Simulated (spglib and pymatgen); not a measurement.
Space group C2/m (No. 12); a = 9.7035 Å, b = 5.0897 Å, c = 6.6564 Å, α = γ = 90.00°, β = 125.18°

```
atom  site  symmetry       x       y       z
----  ----  --------  ------  ------  ------
Ce      4i         m  0.2708  0.0000  0.3470
Ni      8j         1  0.4254  0.2450  0.1299
Ni      2c       2/m  0.5000  0.5000  0.5000
B       4i         m  0.2785  0.5000  0.1619
B       4i         m  0.0997  0.5000  0.1446
```

**Question.** How many optical modes are there at Γ, of which symmetry, and which show in IR and Raman spectra?

**Answer.** Point group 2/m, 11 atoms in the primitive cell, 33 modes. Γ = 9Ag + 6Bg + 7Au + 11Bu. Acoustic: Au + 2Bu. IR active: 6Au + 9Bu. Raman active: 9Ag + 6Bg. Silent: none. (Labels as in phonopy's character tables, standard setting.)

**Question.** State what symmetry allows for the dielectric, piezoelectric and elastic tensors.

**Answer.** Point group: 2/m
Centre of inversion: yes
Chiral (Sohncke) group: no
Spontaneous polarisation: forbidden
Dielectric tensor: 4 independent; non-zero ε11, ε22, ε33, ε13
Piezoelectric tensor: all zero
Elastic tensor: 13 independent; non-zero C11, C12, C13, C15, C22, C23, C25, C33, C35, C44, C46, C55, C66

(Cartesian frame: b along y, a along x; Voigt indices.)

Coordinates from mp-1095458 of the Materials Project (computed, not measured). Worked out with spglib and pymatgen to 0.01 Å.
